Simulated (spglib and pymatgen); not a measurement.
Hf$_{3}$(Cu$_{2}$Ge)$_{2}$ in P-62m

```cif
data_Cu4Ge2Hf3
_chemical_formula_sum 'Hf3 Cu4 Ge2'
_space_group_name_H-M_alt 'P-62m'
_space_group_IT_number 189
_space_group_name_Hall 'P -6 -2'
_cell_length_a 6.32400
_cell_length_b 6.32400
_cell_length_c 3.97975
_cell_angle_alpha 90.000
_cell_angle_beta 90.000
_cell_angle_gamma 120.000
loop_
_atom_site_label
_atom_site_type_symbol
_atom_site_symmetry_multiplicity
_atom_site_Wyckoff_symbol
_atom_site_fract_x
_atom_site_fract_y
_atom_site_fract_z
_atom_site_occupancy
Hf1 Hf 3 g 0.41058 0.41058 0.50000 1
Cu1 Cu 1 b 0.00000 0.00000 0.50000 1
Cu2 Cu 3 f 0.00000 0.23935 0.00000 1
Ge1 Ge 2 c 0.33333 0.66667 0.00000 1
```

Q: How many optical modes are there at Γ, of which symmetry, and which show in IR and Raman spectra?

A: Point group -6m2, 9 atoms in the primitive cell, 27 modes. Γ = 2A1' + 2A2' + 7E' + A1'' + 4A2'' + 2E''. Acoustic: E' + A2''. IR active: 6E' + 3A2''. Raman active: 2A1' + 6E' + 2E''. Silent: 2A2' + A1''. (Labels as in phonopy's character tables, standard setting.)

Coordinates from mp-10379 of the Materials Project (computed, not measured). (spglib and pymatgen; tolerance 0.01 Å.)
